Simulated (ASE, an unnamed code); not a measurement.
W (bcc), cell W54, with the crystal as the starting point [in the CHGNet run: it stayed crystalline; mean temperature 294 K (target 300 K); density 18.73 g/cm³, volume +3 % from the start crystal's], 300 K. 6 frames were taken from MD with the machine-learned potential CHGNet 0.3.0 (ASE) and computed both with PBE (unnamed code) and with the machine-learned potential CHGNet 0.3.0.

```yaml
plane_wave_cutoff: 420 eV
k-points: one point, (1/4, 1/4, 1/4)
Fermi-Dirac width: 0.086 eV
spin: not polarised; no spin-orbit coupling
```

The cell was prepared with CHGNet: settle: 800 steps of 4.0 fs, 300 K, Langevin with a Berendsen-type barostat every 10 steps; hold: 300 steps, 300 K, NVT (Langevin) at the mean cell. The single k-point off the zone centre breaks the cell's symmetry and adds a spurious shear stress. A crystal that survives a few picoseconds in a small periodic cell needn't be the stable phase at this temperature. On the run's last frame a denser k-mesh moved the forces by 0.111 eV/Å rms, the static pressure by -0.25 GPa and the free energy by 3 meV/atom, which is about how far such values are converged.

Is the potential accurate for this state? Give its errors.


```yaml
rms force component in DFT: 1.03 eV/Å
rms force difference, CHGNet less DFT: 0.611 eV/Å
relative_force_difference: 59 %
slope of CHGNet against DFT forces: 0.41
rms_difference_of_relative_energies: 5.3 meV/atom
spread of DFT energies over the frames: 7.9 meV/atom
static pressure, CHGNet less DFT: -0.10 GPa
```
Forces are off by 59 % of their rms size. The potential was trained on another code's PBE and PBE+U relaxation paths of database crystals (MPtrj), so part of the difference is that of settings: a denser k-mesh moves the DFT forces of one frame by 0.111 eV/Å rms and its pressure by -0.25 GPa.
